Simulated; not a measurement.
# 3-layer 2H-HfCl2 (2H stacking) in a perpendicular field, part 2 of 3

Wanted: the out-of-plane response of the 3-layer 2H-HfCl2 (2H stacking). A positive field points along +c.

Plane-wave DFT, PBE-D3(BJ), built-in PAW.

So far. Step 2 (Relaxing the slab): The lattice constant a goes from 3.561 to 3.316 Å.

### Step 3. Atoms held, field 0, start network

A sawtooth potential applies the field, turning back in the middle of the vacuum. With the dipole correction the typed value is the field outside the slab. The induced dipole is small, so the SCF threshold is tight.

The cell differs from the one that the last finished run ended in (c 64.425 → 34.514 Å).

Input file input.yaml:

```yaml
crystal:
  lattice:
    - [3.3161653126, 0.0, 0.0]
    - [-1.6580826563, 2.8718834039, 0.0]
    - [0.0, 0.0, 34.5136210631]
  atoms:
    - { symbol: Cl, position: [0.3333333333, 0.6666666667, 0.2607666111] }
    - { symbol: Hf, position: [0.0, 0.0, 0.3110589252] }
    - { symbol: Cl, position: [0.3333333333, 0.6666666667, 0.3612154435] }
    - { symbol: Cl, position: [0.0, 0.0, 0.4498837989] }
    - { symbol: Hf, position: [0.3333333333, 0.6666666667, 0.5] }
    - { symbol: Cl, position: [0.0, 0.0, 0.5501162011] }
    - { symbol: Cl, position: [0.3333333333, 0.6666666667, 0.6387845565] }
    - { symbol: Hf, position: [0.0, 0.0, 0.6889410748] }
    - { symbol: Cl, position: [0.3333333333, 0.6666666667, 0.7392333889] }
kpoints:
  mp_grid: { grid: [18, 18, 1] }
  band_path:
    path: [[0, 0, 0], [0.5, 0, 0], [0.33333333, 0.33333333, 0], [0, 0, 0]]
    npoints: 16
hamiltonian:
  xc: pbe
  dispersion: d3bj
scf:
  occupations: { method: fermi_dirac, width: 0.02585 }
  convergence: { dr2_threshold: 1.0e-10 }
efield:
  axis: 3
  dipole_correction: true
  ramp_position: 0.97
  ramp_width: 0.06
  amplitude: 0
output:
  dos: { projected: true, e_range: [-6, 5] }
  write_potential: true
  write_density: true
  volumetric_format: npy
  elf: true
```

On the command line:

```console
$ dft run input.yaml --threads 4 --pin off --max-ram 8192MiB --backend cpu --events-out ev --progress --plain --runs-dir out
```

Numbers of over 12 decimals in the logs are rounded to 6 here.

The log of the run:

```text
[...]
Crystal: 9 atoms, lattice volume = 328.695 Å³
Basis set: ecut = 420 eV, 6559 PW (Γ)
Bands: 72, of which v1, the nominal top of the filled ones, is band 60 counted from 1 (59 counted from 0)
Symmetry: 6 space group operations
k-points: 37 of 324 (time reversal used)
[...]
SCF iter   1: F=—  HF=-53657.047966 eV  |F-HF|=—  |Δ(HF+E_count)|=         —  Δρ=3.73e-3  dr2=5.01e-2  ethr=1.77e-3  p=0.000 e·Å  D=3.63e-13 V/Å  ΔV_dip=-0.00 eV  dr2_dipole=7.16e-8  V_vac-E_F(+/−)=3.61/3.61 eV  ⟨swp⟩=7.8  Hψ=10227  notcnv=0  defer=1
efield: sawtooth ramp at fractional position 0.9700 (set: `efield.ramp_position`, or a place that a band, a saddle search or an elastic batch's reference lends), width 0.0600; the density the first Hamiltonian is built on has a dipole p = 0.000 e·Å; the dipole correction subtracts the counter field D = 3.63e-13 V/Å, which shifts the + side's vacuum level by -0.00 eV against the − side's; the planar-averaged density in the ramp window peaks in size at 2.4e-5 e/Å³
[...]
SCF iter   2: F=—  HF=-53657.037408 eV  |F-HF|=—  |Δ(HF+E_count)|=   1.06e-2  Δρ=1.87e-3  dr2=1.21e-2  ethr=4.17e-5  p=0.000 e·Å  D=4.30e-5 V/Å  ΔV_dip=-0.00 eV  dr2_dipole=5.30e-8  V_vac-E_F(+/−)=3.41/3.41 eV  ⟨swp⟩=2.4  Hψ=5351  notcnv=0  defer=184
[...]
SCF iter  10: F=-53657.037174 eV  HF=-53657.037174 eV  |F-HF|=4.37e-11  |Δ(HF+E_count)|=  9.90e-10  Δρ=1.49e-7  dr2=9.37e-11  ethr=1.00e-12  p=0.000 e·Å  D=7.05e-8 V/Å  ΔV_dip=-0.00 eV  dr2_dipole=2.40e-13  V_vac-E_F(+/−)=3.28/3.28 eV  ⟨swp⟩=11.2  Hψ=10309  notcnv=0
SCF 1 converged in 10 iterations: F = -53657.037174 eV  dr2 = 9.37e-11
[...]
NSCF: frozen V_eff on 49 k-points
efield: sawtooth ramp at fractional position 0.9700 (kept from the solve that this one continues, or follows in the run), width 0.0600; the density the first Hamiltonian is built on has a dipole p = 0.000 e·Å; the dipole correction subtracts the counter field D = 7.05e-8 V/Å, which shifts the + side's vacuum level by -0.00 eV against the − side's; the planar-averaged density in the ramp window peaks in size at 5.2e-8 e/Å³
[...]
SCF converged after 10 iterations
Free energy (F): -53657.037174 eV
[...]
Internal energy: -53657.037174 eV  (E = F + TS)
E sigma→0 (E₀):  -53657.037174 eV
Fermi energy:    5.677536 eV
Dipole field:    D = -0.000000 V/Å  (p = -0.000001 e·Å, saw-weighted, corrected)
Work function:   Φ+ = 3.2848 eV   Φ− = 3.2848 eV
Levels:          The Fermi level and band energies are counted from a zero that moves with the ramp; work functions are not
[...]
--- Band table (eV; the first three rows and the last of 37) ---
  k-point 0: bands = [... 56 lower, 0.8748, 4.1941, 4.4008, 4.6284, 6.5937, 6.5937, 6.6199, 6.6199, ... 8 higher]
  k-point 1: bands = [... 56 lower, 0.8351, 4.2239, 4.4107, 4.6153, 6.5416, 6.5499, 6.5667, 6.6394, ... 8 higher]
  k-point 2: bands = [... 56 lower, 0.7238, 4.2946, 4.4242, 4.5613, 6.3719, 6.4102, 6.4774, 6.7811, ... 8 higher]
  k-point 36: bands = [... 56 lower, -0.3190, 5.2216, 5.2542, 5.2881, 7.3765, 7.6300, 7.9125, 7.9144, ... 8 higher]
```

The job ended after 69 s (4 threads of Intel Xeon at 2.50GHz (Skylake/Cascade Lake), shared host; peak memory 1.4 GiB).

Reading the cycles: dr2 is the Hartree energy of the density residual (eV), the measure of convergence; HF is the Harris–Foulkes estimate of the energy, which meets the free energy F at convergence.

Numbers from this step:

* dipole along the normal: -8.06e-7 e·Å
* gap along the path: 0.7974 eV
* smallest direct gap along the path: 1.689 eV
* ionisation energy, upper face: 3.674 eV
* electron affinity, upper face: 2.877 eV
* gap, the smaller of path and mesh: 0.7974 eV

Running mean over a fixed 2.7 Å (it still follows the layers) of the planar mean; the ramp of the sawtooth is left out. Table of electron's electrostatic potential energy less the Fermi level by z:

z (Å), electron's electrostatic potential energy less the Fermi level (eV) and a bar from the least value:
```
        4       3.28 ##############################
        5       3.28 ##############################
        6       3.26 ##############################
        7       2.67 #############################
        8      -1.45 ###################
        9      -5.50 ##########
       10      -9.91 
       11      -9.52 #
       12      -8.16 ####
       13      -3.30 ###############
       14      -1.23 ####################
       15      -3.32 ###############
       16      -8.20 ####
       17      -9.53 #
       18      -9.94 
       19      -5.49 ##########
       20      -1.95 ##################
       21      -1.86 ##################
       22      -5.30 ###########
       23      -9.91 
       24      -9.45 #
       25      -8.36 ####
       26      -3.32 ###############
       27       0.85 ########################
       28       3.17 ##############################
       29       3.28 ##############################
       30       3.28 ##############################
       31       3.28 ##############################
```

The density of states has structure finer than the step of the table below, so its rows give means over 0.2 eV, whole bins alone (the curve runs from -6 to 1.69 eV). Peaks (eV: height): -5.12: 15.7, -1.34: 13.9, -1.26: 14.6, 0.81: 6.46.

The density of states by energy, zero at the Fermi level of the run, which the smearing sets inside the gap; means over each step:

| energy (eV) | density of states (states/eV a cell) |
| --- | --- |
| -5.8 | 15.9 |
| -5.6 | 11.9 |
| -5.4 | 11.2 |
| -5.2 | 14.3 |
| -5.0 | 5.41 |
| -4.8 | 0.794 |
| -4.6 | 0 |
| -4.4 | 0 |
| -4.2 | 0 |
| -4.0 | 0 |
| -3.8 | 0 |
| -3.6 | 0 |
| -3.4 | 0 |
| -3.2 | 0 |
| -3.0 | 0 |
| -2.8 | 0 |
| -2.6 | 0 |
| -2.4 | 0 |
| -2.2 | 0 |
| -2.0 | 0 |
| -1.8 | 1.85 |
| -1.6 | 5.91 |
| -1.4 | 10.3 |
| -1.2 | 6.66 |
| -1.0 | 2.36 |
| -0.8 | 1.53 |
| -0.6 | 1.16 |
| -0.4 | 0.213 |
| -0.2 | 0 |
| 0.0 | 0 |
| 0.2 | 0 |
| 0.4 | 0.633 |
| 0.6 | 3.21 |
| 0.8 | 4.51 |
| 1.0 | 3.60 |
| 1.2 | 3.62 |
| 1.4 | 3.51 |

Projected DOS per atom over height of the atomic layer and energy from the Fermi level. Layers: Cl Hf Cl Cl Hf Cl Cl Hf Cl from below.

Ten even steps from '0' (0.00 states/eV) to '9' (2.59 states/eV), each cell a mean:
```
030040030
030030030
030040030
010010010
000000000
000000000
000000000
020020020
090080090
060050060
000000000
000000000
000000000
000000000
000000000
000000000
000000000
000000000
000000000
616616616
616717616
919929919
```
Columns: height of the atomic layer (Å) from 9 to 25.5 (not evenly spaced); rows upwards: energy from the Fermi level (eV) from -5.96 to 1.69.

The electronic bands at the labelled points (eV, zero at the Fermi level of the run, which the smearing sets inside the gap):

| point | band 57 | band 58 | band 59 | band 60 | band 61 | band 62 | band 63 | band 64 |
| --- | --- | --- | --- | --- | --- | --- | --- | --- |
| Γ | -4.80 | -1.48 | -1.28 | -1.05 | 0.92 | 0.92 | 0.94 | 0.94 |
| halfway | -5.09 | -1.50 | -1.46 | -1.41 | 0.74 | 0.90 | 1.13 | 1.81 |
| M | -5.17 | -1.84 | -1.76 | -1.68 | 1.90 | 2.05 | 2.24 | 2.25 |
| halfway | -5.85 | -1.23 | -1.17 | -1.10 | 2.06 | 2.19 | 2.33 | 2.39 |
| K | -6.00 | -0.46 | -0.42 | -0.39 | 1.70 | 1.95 | 2.23 | 2.24 |
| halfway | -5.37 | -1.36 | -1.33 | -1.29 | 0.51 | 0.70 | 0.94 | 2.13 |
| Γ | -4.80 | -1.48 | -1.28 | -1.05 | 0.92 | 0.92 | 0.94 | 0.94 |

Valence density in the ca plane at fractional y = 0.667, with atoms of Cl and Hf within 0.2 Å of it. It is the smooth field of the valence electrons, not physical close to the nuclei.

Values in e/Å³, 5 rows by 16 columns, each cell a mean:
```
 0  0  0  0  0  0  0  0  0  1  0  0  0  0  0  0
 0  0  0  0  0  0  0  0  0  0  0  0  0  0  0  1
 0  0  0  0  0  0  1  1  0  0  1  1  0  0  1 11
 0  0  0  0  0  0  1  1  0  0  1  1  0  0  1 19
 0  0  0  0  0  0  0  1  0  0  1  0  0  0  0  2
```
Columns run along c (16.0 Å, from fractional 0.05 to 0.52 of the cell), rows up along a (3.3 Å). Atoms in or near the plane, at fractional coordinates: Cl at (0.26, 0.33), Cl at (0.36, 0.33), Hf at (0.50, 0.33).

Electrostatic potential energy in the ca plane at fractional y = 0.667, with atoms of Cl and Hf within 0.2 Å of it. With pseudopotentials it is smooth inside the atoms' cores, unlike the true potential.

Ten even steps from '0' (-41 eV) to '9' (9 eV), each cell a mean:
```
99999999999999999999998766789999999998888888
99999999999999999999998766789999999998889988
99999999999999999999988777788999999998888877
99999999999999999986578888887568999999987544
99999999999999999841037888872015899999985211
99999999999999999720006899850003899999974111
99999999999999999830016899860003899999984111
99999999999999999963258888874237999999986312
99999999999999999998888877888889999999888766
```
Columns run along c (16.0 Å, from fractional 0.05 to 0.52 of the cell; values clipped at the 3rd and 97th percentile), rows up along a (3.3 Å). Atoms in or near the plane, at fractional coordinates: Cl at (0.26, 0.33), Cl at (0.36, 0.33), Hf at (0.50, 0.33).

ELF in the ca plane at fractional y = 0.667, with atoms of Cl and Hf within 0.2 Å of it. It is the smooth field of the valence electrons, not physical close to the nuclei.

Ten even steps from '0' (0.00) to '9' (0.89), each cell a mean:
```
00000000000000000112220133112321001578874222
00000000000000000001110133101110001588874333
00000000000000001356641122125664200478863122
00000000000000025799985211269998610135531355
00000000000000147998898311489899930001113799
00000000000000258996488511587479950000115999
00000000000000148997688411588689940001114899
00000000000000136899997211379999820023322577
00000000000000013678873122147887400257752133
```
Columns run along c (16.0 Å, from fractional 0.05 to 0.52 of the cell), rows up along a (3.3 Å). Atoms in or near the plane, at fractional coordinates: Cl at (0.26, 0.33), Cl at (0.36, 0.33), Hf at (0.50, 0.33).

The gap is 0.80 eV, with the valence edge 3.67 eV and the conduction edge 2.88 eV under the upper vacuum level. Spin-orbit coupling, left out in this run, matters for the bands of elements this heavy.

### Step 4. Single point, field 0.1 V/Å

input.yaml: that of step 3 with these lines changed.

```diff
@@ -29,7 +29,6 @@
   dipole_correction: true
-  ramp_position: 0.97
-  ramp_width: 0.06
-  amplitude: 0
+  ramp_position: 0.9629
+  ramp_width: 0.0742
+  amplitude: 0.1
 output:
-  dos: { projected: true, e_range: [-6, 5] }
   write_potential: true
@@ -37,2 +36 @@
   volumetric_format: npy
-  elf: true
```

The log of the run:

```text
[...]
Crystal: 9 atoms, lattice volume = 328.695 Å³
Basis set: ecut = 420 eV, 6559 PW (Γ)
Bands: 72, of which v1, the nominal top of the filled ones, is band 60 counted from 1 (59 counted from 0)
Symmetry: 6 space group operations
k-points: 37 of 324 (time reversal used)
[...]
k-point 0: bands = [... 56 lower, 1.0270, 4.1314, 4.4158, 4.6750, 6.4547, 6.4547, 6.6238, 6.6238, ... 8 higher]
  k-point 1: bands = [... 56 lower, 0.9871, 4.1566, 4.4258, 4.6664, 6.3859, 6.5012, 6.5588, 6.6703, ... 8 higher]
  k-point 2: bands = [... 56 lower, 0.8783, 4.2102, 4.4380, 4.6308, 6.2395, 6.4356, 6.5827, 6.6451, ... 8 higher]
  k-point 36: bands = [... 56 lower, -0.1917, 5.0892, 5.2529, 5.4206, 7.3293, 7.6327, 7.7580, 7.9107, ... 8 higher]
[key lines of the parts left out:]
SCF converged after 14 iterations
Free energy (F): -53657.041047 eV
Fermi energy:    5.703081 eV
Dipole field:    D = 0.042643 V/Å  (p = 0.077461 e·Å, saw-weighted, corrected)
```

Wall time 83 s (4 threads); peak memory 1.4 GiB.

The dipole is 0.0775 e·Å, and the gap 0.594 eV.

### Step 5. Atoms held, field -0.1 V/Å

input.yaml: that of step 4 with these lines changed.

```diff
@@ -31,3 +31,3 @@
   ramp_width: 0.0742
-  amplitude: 0.1
+  amplitude: -0.1
 output:
```

The log of the run:

```text
[...]
Crystal: 9 atoms, lattice volume = 328.695 Å³
Basis set: ecut = 420 eV, 6559 PW (Γ)
Bands: 72, of which v1, the nominal top of the filled ones, is band 60 counted from 1 (59 counted from 0)
Symmetry: 6 space group operations
k-points: 37 of 324 (time reversal used)
[...]
k-point 0: bands = [... 56 lower, 1.0270, 4.1314, 4.4158, 4.6750, 6.4547, 6.4547, 6.6238, 6.6238, ... 8 higher]
  k-point 1: bands = [... 56 lower, 0.9871, 4.1566, 4.4258, 4.6664, 6.3859, 6.5012, 6.5588, 6.6703, ... 8 higher]
  k-point 2: bands = [... 56 lower, 0.8783, 4.2102, 4.4380, 4.6308, 6.2395, 6.4356, 6.5827, 6.6451, ... 8 higher]
  k-point 36: bands = [... 56 lower, -0.1917, 5.0892, 5.2529, 5.4206, 7.3293, 7.6327, 7.7580, 7.9107, ... 8 higher]
[key lines of the parts left out:]
SCF converged after 14 iterations
Free energy (F): -53657.041047 eV
Fermi energy:    5.703081 eV
Dipole field:    D = -0.042643 V/Å  (p = -0.077461 e·Å, saw-weighted, corrected)
```

It took 80 s on 4 threads; peak memory 1.4 GiB; 5.1 min of CPU time.

The dipole is -0.0775 e·Å, and the gap 0.594 eV.

### Step 6. Atoms held, field 0.2 V/Å

input.yaml: that of step 5 with these lines changed.

```diff
@@ -31,3 +31,3 @@
   ramp_width: 0.0742
-  amplitude: -0.1
+  amplitude: 0.2
 output:
```

The log of the run:

```text
[...]
Crystal: 9 atoms, lattice volume = 328.695 Å³
Basis set: ecut = 420 eV, 6559 PW (Γ)
Bands: 72, of which v1, the nominal top of the filled ones, is band 60 counted from 1 (59 counted from 0)
Symmetry: 6 space group operations
k-points: 37 of 324 (time reversal used)
[...]
k-point 0: bands = [... 56 lower, 1.1918, 4.0050, 4.4288, 4.7851, 6.2949, 6.2949, 6.6229, 6.6229, ... 8 higher]
  k-point 1: bands = [... 56 lower, 1.1527, 4.0260, 4.4369, 4.7825, 6.2245, 6.3415, 6.5575, 6.6694, ... 8 higher]
  k-point 2: bands = [... 56 lower, 1.0490, 4.0669, 4.4429, 4.7657, 6.0795, 6.4361, 6.4856, 6.7371, ... 8 higher]
  k-point 36: bands = [... 56 lower, -0.0371, 4.9301, 5.2517, 5.5775, 7.2209, 7.5974, 7.6351, 7.8838, ... 8 higher]
[key lines of the parts left out:]
SCF converged after 14 iterations
Free energy (F): -53657.052673 eV
Fermi energy:    5.712924 eV
Dipole field:    D = 0.085454 V/Å  (p = 0.155226 e·Å, saw-weighted, corrected)
```

Elapsed: 82 s, on 4 threads; peak memory 1.4 GiB.

The dipole is 0.155 e·Å, and the gap 0.303 eV.

(Continued in part 3 of 3.)

[Logs are printed without paths, hosts, clocks, repeated set-up lines and the standing remarks that a program may print on its own settings, such as how far it seeks lower states.]

[Hosts, paths, dates, database ids (printed as entryN), source tags and the programs' standing remarks are cut or masked in the printed files.]

[Maps of the electrostatic potential energy from the program leave out the sawtooth potential of an applied field or a dipole correction, so their vacuum need not be flat; planar profiles and work functions include it.]

[The density of states shown here was stored with 400 of the rows of the run's finer table, so its peaks can read low, often by over a quarter, or be missed, and its means over a window can be off by a tenth or more.]
